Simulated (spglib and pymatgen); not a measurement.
Simulated powder pattern, Fe Kα, λ = 1.93735 Å (kinematic, ideal powder, no thermal factors, no anomalous dispersion; the 14 strongest lines at most, above 1 %, up to 2θ = 90°):

```csv
2θ (°),I/Imax (%)
38.06,13
41.86,29
44.53,100
48.72,35
51.11,42
51.89,26
54.92,3.1
57.85,18
71.37,6.7
73.92,4.9
76.44,30
78.31,11
81.41,3.0
83.25,12
```

**Question.** Which structure gives this pattern?
A. Zr18Co5Sn4, Pm (No. 6), a = 8.0132 Å, b = 3.3494 Å, c = 21.1986 Å, α = γ = 90.00°, β = 100.88°
B. Zr9(In2Co)7, Fm-3m (No. 225), a = b = c = 13.2854 Å, α = β = γ = 90.00°
C. Zr5CoSb3, P6₃/mcm (No. 193), a = b = 8.6243 Å, c = 5.7875 Å, α = β = 90.00°, γ = 120.00°
D. Zr4CoP, P4/mcc (No. 124), a = b = 6.4181 Å, c = 5.4629 Å, α = β = γ = 90.00°

**Answer.** B, Zr9(In2Co)7, Fm-3m (No. 225), a = b = c = 13.2854 Å, α = β = γ = 90.00°

Other candidates: Zr4CoP, DFT-relaxed, Materials Project mp-1102006; Zr5CoSb3, DFT-relaxed, Materials Project mp-1207404; Zr18Co5Sn4, DFT-relaxed, Materials Project mp-1216388.

Structure: Materials Project mp-610190, relaxed with DFT. Analysis: spglib and pymatgen, 0.01 Å.
